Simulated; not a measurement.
Input for the program: R-CCSD(T)/cc-pVTZ on CH2BNO2 (SMILES O=C=NBO), a point of a torsion scan.

Input for the program:
```yaml
crystal:
  periodic: [false, false, false]
  atoms:
    - {symbol: O, position_ang: [2.83654218, 0.19496947, -0.73850081]}
    - {symbol: C, position_ang: [1.77211835, -0.05411650, -0.36231160]}
    - {symbol: N, position_ang: [0.70588933, -0.40078355, 0.03037998]}
    - {symbol: B, position_ang: [-0.66605463, -0.36446840, 0.40362766]}
    - {symbol: O, position_ang: [-1.47245183, 0.63967951, 0.05342499]}
    - {symbol: H, position_ang: [-1.12985703, -1.37359710, 0.77896960]}
    - {symbol: H, position_ang: [-1.31250641, 1.54802877, 0.29275222]}
basis:
  gaussian:
    orbitals: cc-pVTZ
magnetization: {spin_polarized: false}
correlation: {method: ccsd_t, electrons: outside_noble_gas}
scf: {lower_state_search: off}
```

The head of its log:

```
WARN dft: RAYON_NUM_THREADS=1 ignored (pool sized by the plan → 1); use --threads N
Functional definition: HF
these checks for a lower state are left out or cut short: stability, starts, cluster_reference, orbital_swaps, neighbouring_geometries, increment
integrals: 0.57 GiB planned
1067 factors; integrals over basis functions are off by at most 1.1e-3 eV
mean field: 0.45 GiB planned
mean field evaluation 1: about -7290.6390 eV, gradient 4.7e1 eV
mean field evaluation 2: about -7290.9096 eV, gradient 4.7e1 eV
mean field evaluation 4: about -7294.8900 eV, gradient 3.6e0 eV
mean field evaluation 8: about -7294.9383 eV, gradient 3.9e-1 eV
mean field -7294.93879547 eV, -268.0840560462 hartree, gradient 1.6e-6 eV, S^2 0.000000; 0 other end points of the search recorded, 0 dependent functions left out
5 core orbitals not correlated
reference -7294.93879547 eV, -268.0840560462 hartree; 13, 13 occupied and 160, 160 virtual orbitals, 1067 factors
```

Give the final energy of this run.

-269.0267 hartree (reference determinant -268.0841, T1 diagnostic 0.016).
